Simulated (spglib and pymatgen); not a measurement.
```
KNaLaNbO5
1.0
    5.84598     0.00000     0.00000
    0.00000     5.84598     0.00000
    0.00000     0.00000     8.41295
K Na La Nb O
2 2 2 2 10
Cartesian
  2.92299   2.92299   0.00000
  0.00000   0.00000   0.00000
  0.00000   2.92299   2.03156
  2.92299   0.00000   6.38139
  0.00000   0.00000   4.20648
  2.92299   2.92299   4.20648
  0.00000   2.92299   6.26487
  2.92299   0.00000   2.14808
  0.00000   2.92299   8.13305
  2.92299   0.00000   0.27990
  4.50596   4.26301   5.66107
  4.50596   1.58297   5.66107
  1.34002   1.58297   5.66107
  1.34002   4.26301   5.66107
  1.58297   4.50596   2.75188
  1.58297   1.34002   2.75188
  4.26301   1.34002   2.75188
  4.26301   4.50596   2.75188
```

Question: Compute the reciprocal basis b1, b2, b3 (a_i·b_j = 2π δ_ij).

Answer: rows in 1/Å:
```
1.0748  0.0000  0.0000
0.0000  1.0748  0.0000
0.0000  0.0000  0.7468
```

Zone volume 0.8627 Å⁻³.

Question: How many irreducible k-points remain of a Γ-centred 4×4×4 mesh, with time reversal?

Answer: 18 of 64.

Structure: Materials Project mp-10942, relaxed with DFT. Worked out with spglib and pymatgen to 0.01 Å.
